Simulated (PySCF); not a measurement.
Gas-phase reaction: 2 AlClF2 + 2 F → Al2F6 + Cl2

Method: PySCF energies plus ideal-gas RRHO corrections (1 bar). 'Table' is the NASA 1993 thermochemical table (part measured, part estimated). After a fit of one offset per element over all species, the range-separated, M06-2X, PBE0/def2-QZVP and CCSD(T)/def2-TZVPP enthalpies, where run, lie to one side of the table for Al2F6 (+36 kJ/mol): a fault of the table's entry, another state or a shared error of the levels is possible; this was not checked at source. S°(298 K) at PBE0/def2-TZVP differs from the NASA 1993 table for Al2F6 (+7 J/mol/K); whether the harmonic model or the table's entry is off was not settled. † marks an energy on the PBE0/def2-TZVP geometry and frequencies; other levels use their own. 6-31G* has spherical d functions here. Open shells (unrestricted): F (multiplicity 2, electronic degeneracy 6); the rest are closed-shell singlets. Spin-orbit splitting is ignored; it lowers the true energy and changes the entropy of F. B3LYP is the form with VWN-RPA correlation. For this reaction the table lies outside the span of B3LYP, M06-2X, MP2, PBE0, r2SCAN, ωB97M-V, ωB97X-V in their largest bases here; which side is off was not settled. The harmonic model lacks anharmonicity and excited electronic states, which grow with temperature; levels with a mode under 35 cm⁻¹ are left out. Soft modes under 120 cm⁻¹ make the harmonic entropy rough for Al2F6. The table's entry may be an old estimate for AlClF2, Al2F6 (not checked at source).

log10 K (1 bar standard state):

```tsv
T (K)	table	B3LYP/6-31G*	BLYP/def2-TZVP†	HF/def2-TZVP†	PBE0/def2-QZVP†
500	67.1	65.7	63.2	33.7	61.7
600	53.3	52.1	50.0	25.5	48.8
1200	18.8	18.3	17.3	5.0	16.7
1400	13.9	13.5	12.6	2.1	12.1
2500	1.0	0.9	0.5	-5.4	0.2
```
Ten kJ in ΔG° is worth 1.04 decades in K at 500 K and 0.21 at 2500 K.
